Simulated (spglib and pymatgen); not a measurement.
**PmSi$_{3}$ structure problem**

Given:

```cif
data_Pm2Si6
_chemical_formula_sum 'Pm2 Si6'
_space_group_name_H-M_alt 'P 1'
_space_group_IT_number 1
_cell_length_a 6.12914
_cell_length_b 6.12914
_cell_length_c 4.65379
_cell_angle_alpha 90.000
_cell_angle_beta 90.000
_cell_angle_gamma 120.000
loop_
_space_group_symop_operation_xyz
  'x, y, z'
loop_
_atom_site_label
_atom_site_type_symbol
_atom_site_fract_x
_atom_site_fract_y
_atom_site_fract_z
_atom_site_occupancy
Pm1 Pm 0.66667 0.33333 0.25000 1
Pm2 Pm 0.33333 0.66667 0.75000 1
Si1 Si 0.86553 0.13447 0.75000 1
Si2 Si 0.13447 0.86553 0.25000 1
Si3 Si 0.73106 0.86553 0.25000 1
Si4 Si 0.26894 0.13447 0.75000 1
Si5 Si 0.86553 0.73106 0.75000 1
Si6 Si 0.13447 0.26894 0.25000 1
```

Problem. Determine the space group and list the independent atoms.

Solution. Hexagonal, point group 6/mmm, Pearson symbol hP8; the primitive cell holds 8 atoms. Sites, in one of the equivalent choices of origin:

Space group P6₃/mmc (No. 194); a = b = 6.129 Å, c = 4.654 Å, α = β = 90.00°, γ = 120.00°

```tsv
atom	site	symmetry	x	y	z
Pm	2d	-6m2	0.6667	0.3333	0.2500
Si	6h	mm2	0.1345	0.2689	0.2500
```

Coordinates from mp-865464 of the Materials Project (computed, not measured). Analysis: spglib and pymatgen, 0.01 Å.
